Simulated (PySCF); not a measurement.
Gas-phase reaction: W2O6 + 2 O + 4 H = 2 WO2(OH)2

Computed with PySCF (xtb for GFN2) and rigid-rotor harmonic-oscillator thermochemistry at 1 bar. † marks an energy on the PBE0/def2-TZVP geometry and frequencies; other levels use their own. MP2 freezes the core. Open shells (unrestricted): O (multiplicity 3), H (multiplicity 2); the rest are closed-shell singlets. GFN2 has no spin-polarisation term. Spin-orbit splitting is ignored; it lowers the true energy and changes the entropy of O. W: scalar-relativistic def2 core potential, no spin-orbit coupling. W2O6: computed as isolated molecules; such fragments, hydroxides, amides, oligomers or adducts are transient or little studied in the gas. MP2 isn't extrapolated to the basis-set limit. Warning, point group unlike the PBE0 one: WO2(OH)2 (GFN2-xTB).

```json
[
 {"level": "BLYP/def2-TZVP†", "ΔH°(298 K), kJ": "[?]"},
 {"level": "GFN2-xTB", "ΔH°(298 K), kJ": "-2804"},
 {"level": "HF/def2-TZVP†", "ΔH°(298 K), kJ": "-1377"},
 {"level": "M06-2X/def2-TZVP†", "ΔH°(298 K), kJ": "-2001"},
 {"level": "MP2/def2-SVP†", "ΔH°(298 K), kJ": "-1848"},
 {"level": "MP2/def2-TZVPP†", "ΔH°(298 K), kJ": "[?]"},
 {"level": "PBE/def2-SVP", "ΔH°(298 K), kJ": "[?]"},
 {"level": "PBE0/def2-QZVP†", "ΔH°(298 K), kJ": "-1976"},
 {"level": "PBE0/def2-SVP†", "ΔH°(298 K), kJ": "-1966"},
 {"level": "LDA/def2-TZVP†", "ΔH°(298 K), kJ": "[?]"},
 {"level": "ωB97X-V/def2-TZVP†", "ΔH°(298 K), kJ": "-1985"}
]
```

Q: Fill in the missing entries.

A: 
- BLYP/def2-TZVP†, ΔH°(298 K), kJ: -2002
- MP2/def2-TZVPP†, ΔH°(298 K), kJ: -1954
- PBE/def2-SVP, ΔH°(298 K), kJ: -2027
- LDA/def2-TZVP†, ΔH°(298 K), kJ: -2309
